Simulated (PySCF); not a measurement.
AlCl2, SMILES [Al+]([Cl])[Cl], charge +1.

Geometry: ωB97X-D3(BJ)/def2-TZVP. The multiplicity is an assumed one; other spin states were not compared. The isomer is the one that the SMILES or the coordinates give; other isomers of the formula were not compared.

These are TDDFT-PBE0/def2-SVPD run with PySCF values and carry that method's errors.

Vertical excitations; the highest root listed may be one member of a degenerate set. Isolated molecule, no solvent. State labels are in the subgroup D2h.

Computed excitation energies, oscillator strengths and character:
```json
[
 {"state": "S1", "symmetry": "B2g", "energy (eV)": "5.65", "λ (nm)": "219", "f": "0.000", "main pairs": "HOMO−1→LUMO (degenerate set)"},
 {"state": "S2", "symmetry": "B3g", "energy (eV)": "5.65", "λ (nm)": "219", "f": "0.000", "main pairs": "HOMO→LUMO (degenerate set)"},
 {"state": "S3", "symmetry": "B3u", "energy (eV)": "6.05", "λ (nm)": "205", "f": "0.045", "main pairs": "HOMO−2→LUMO (degenerate set)"},
 {"state": "S4", "symmetry": "B2u", "energy (eV)": "6.05", "λ (nm)": "205", "f": "0.045", "main pairs": "HOMO−3→LUMO (degenerate set)"},
 {"state": "S5", "symmetry": "Au", "energy (eV)": "7.29", "λ (nm)": "170", "f": "0.000", "main pairs": "HOMO→LUMO+2 50 %, HOMO−1→LUMO+1 50 %"},
 {"state": "S6", "symmetry": "Au", "energy (eV)": "7.34", "λ (nm)": "169", "f": "0.000", "main pairs": "HOMO−1→LUMO+1, HOMO→LUMO+2 (degenerate set)"},
 {"state": "S7", "symmetry": "B1u", "energy (eV)": "7.34", "λ (nm)": "169", "f": "0.000", "main pairs": "HOMO−1→LUMO+2, HOMO→LUMO+1 (degenerate set)"},
 {"state": "S8", "symmetry": "B1u", "energy (eV)": "7.47", "λ (nm)": "166", "f": "0.008", "main pairs": "HOMO−4→LUMO 56 %, HOMO→LUMO+1 22 %, HOMO−1→LUMO+2 22 %"},
 {"state": "S9", "symmetry": "B1g", "energy (eV)": "7.58", "λ (nm)": "164", "f": "0.000", "main pairs": "HOMO−2→LUMO+1 50 %, HOMO−3→LUMO+2 50 %"},
 {"state": "S10", "symmetry": "B1g", "energy (eV)": "7.61", "λ (nm)": "163", "f": "0.000", "main pairs": "HOMO−3→LUMO+2 50 %, HOMO−2→LUMO+1 50 %"},
 {"state": "T1", "symmetry": "B2g", "energy (eV)": "5.33", "λ (nm)": "233", "f": "0", "main pairs": "HOMO−1→LUMO (degenerate set)"},
 {"state": "T2", "symmetry": "B3g", "energy (eV)": "5.33", "λ (nm)": "233", "f": "0", "main pairs": "HOMO→LUMO (degenerate set)"},
 {"state": "T3", "symmetry": "B3u", "energy (eV)": "5.54", "λ (nm)": "224", "f": "0", "main pairs": "HOMO−2→LUMO (degenerate set)"},
 {"state": "T4", "symmetry": "B2u", "energy (eV)": "5.54", "λ (nm)": "224", "f": "0", "main pairs": "HOMO−3→LUMO (degenerate set)"}
]
```
Triplets are in the Tamm–Dancoff approximation, which puts them higher than full response would, so one can lie above its singlet here.
